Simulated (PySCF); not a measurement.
Gas-phase reaction: H2S2 + 2 O ⇌ S2O + H2O

Method: PySCF energies plus ideal-gas RRHO corrections (1 bar). † marks an energy on the PBE0/def2-TZVP geometry and frequencies; other levels use their own. CCSD(T) freezes the core. 6-31G* has spherical d functions here. Open shells (unrestricted): O (multiplicity 3); the rest are closed-shell singlets. Spin-orbit splitting is ignored; it lowers the true energy and changes the entropy of O. B3LYP is the form with VWN-RPA correlation. CCSD(T) isn't extrapolated to the basis-set limit. Warning, large T1 diagnostic: S2O (CCSD(T)/def2-SVP†).

```json
[
 {"level": "B3LYP/6-31G*", "ΔH°(298 K), kJ": "-692"},
 {"level": "BLYP/def2-TZVP†", "ΔH°(298 K), kJ": "[?]"},
 {"level": "CCSD(T)/def2-SVP†", "ΔH°(298 K), kJ": "-632"},
 {"level": "HF/def2-TZVP†", "ΔH°(298 K), kJ": "-271"},
 {"level": "M06-2X/def2-TZVP†", "ΔH°(298 K), kJ": "[?]"},
 {"level": "PBE/def2-SVP", "ΔH°(298 K), kJ": "-814"},
 {"level": "PBE0/def2-SVP†", "ΔH°(298 K), kJ": "-694"},
 {"level": "ωB97M-V/def2-TZVP†", "ΔH°(298 K), kJ": "[?]"},
 {"level": "ωB97X-V/def2-TZVP†", "ΔH°(298 K), kJ": "[?]"}
]
```

Q: What belongs in the gaps?

A: 
- BLYP/def2-TZVP†, ΔH°(298 K), kJ: -832
- M06-2X/def2-TZVP†, ΔH°(298 K), kJ: -765
- ωB97M-V/def2-TZVP†, ΔH°(298 K), kJ: -769
- ωB97X-V/def2-TZVP†, ΔH°(298 K), kJ: -754
